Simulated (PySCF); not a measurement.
Vertical excitations of a molecule C₂H₆GeO₃ from TDDFT-PBE0/def2-SVPD in PySCF, as energy in eV (oscillator strength): 3.55 (0.001), 6.09 (0.013), 6.21 (0.001), 6.41 (0.005), 6.76 (0.022), 6.82 (0.035), 7.10 (0.186), 7.43 (0.052), 7.47 (0.030), 7.69 (0.003). Lowest triplet (TDA): 2.88 eV. Coordinates come from a PBE0-D3(BJ)/def2-SVP optimisation. Other conformers were not sampled.

**Question.** Identify the compound among the candidates.
(A) C=[CH][Ge]([OH])([OH])[OH]
(B) O=CC[O][GeH2][OH]
(C) C[C](=O)[GeH]([OH])[OH]
(D) OCC1[O][GeH2][O]1

**Answer.** C, C[C](=O)[GeH]([OH])[OH]
